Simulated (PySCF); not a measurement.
Gas-phase reaction: 4 HCl + 2 C6H5 (phenyl) → 4 C2H3Cl + C4H2

Method: PySCF energies plus ideal-gas RRHO corrections (1 bar). † marks an energy on the PBE0/def2-TZVP geometry and frequencies; other levels use their own. 6-31G* has spherical d functions here. Open shells (unrestricted): C6H5 (phenyl) (multiplicity 2); the rest are closed-shell singlets. B3LYP is the form with VWN-RPA correlation.

B3LYP/6-31G* gives ΔH°(298 K) = 234 kJ.

Q: What do LDA/def2-TZVP†, ωB97M-V/def2-TZVP†, M06-2X/def2-TZVP† give?

A: LDA/def2-TZVP†: 281 kJ; ωB97M-V/def2-TZVP†: 245 kJ; M06-2X/def2-TZVP†: 233 kJ. For scale, ΔH°(298 K) is 234 kJ at this level, 245 kJ at ωB97M-V/def2-TZVP†, and runs from 123 to 347 kJ over the 14 levels computed († marks an energy on the PBE0/def2-TZVP geometry).
